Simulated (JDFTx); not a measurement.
NbRu3(100) slab cut from bulk NbRu3 (space group Pm-3m, indices of the conventional cell, lattice of the Materials Project entry mp-11517, not re-optimised): 6 atoms in 3 planes, a 1x1 cell of 15.09 Å² (|a| = 3.885, |b| = 3.885 Å), 3.9 Å between the outermost planes, Nb/Ru outermost, slab composition Nb2Ru4, cell height 19.9 Å, 6×6×1 k mesh, Fermi smearing 0.01 Ha, no spin polarisation. Whether this polymorph is the ambient one wasn't checked. Neither spin polarisation nor a larger cell was tried.

All numbers are PBE, GBRV ultrasoft potentials, plane waves to 20/100 Ha results from a modified build of JDFTx, not measurements. Vacuum. The outer atoms relax from bulk positions, keeping the cell's symmetry; the lattice is not PBE's own optimum in this code, and that strain can shift the moves by a few hundredths of an ångström. Input:

```
lattice \
  7.3417938640 0.0000000000 0.0000000000 \
  0.0000000000 7.3417938640 0.0000000000 \
  0.0000000000 0.0000000000 37.6055498801
coords-type Lattice
ion Nb 0.0000000000 0.0000000000 -0.0976158290 1
ion Nb 0.0000000000 0.0000000000 0.0976158290 1
ion Ru 0.5000000000 0.5000000000 -0.0976158290 1
ion Ru 0.0000000000 0.5000000000 0.0000000000 0
ion Ru 0.5000000000 0.0000000000 0.0000000000 0
ion Ru 0.5000000000 0.5000000000 0.0976158290 1
ion-species pseudo/nb_pbe_v1.upf
ion-species pseudo/ru_pbe_v1.2.upf
elec-cutoff 20 100
elec-ex-corr gga-PBE
coulomb-interaction Slab 001
coulomb-truncation-embed 0 0 0
kpoint-folding 6 6 1
elec-smearing Fermi 0.01
lcao-params 10
elec-n-bands 58
electronic-scf nIterations 100 energyDiffThreshold 1e-07
ionic-minimize nIterations 10 energyDiffThreshold 1e-5 knormThreshold 4e-4
dump-name vac.$VAR
dump End State Ecomponents EigStats BandEigs Forces ElecDensity IonicPositions Fillings Kpoints Dtot
```

How far do the free atoms of the upper face move along the normal, and how much energy is released?

Ru (atom 6) -0.02 Å, Nb (atom 2) -0.09 Å (positive: outward). The free energy falls by 0.074 eV per cell, 39 mJ/m².
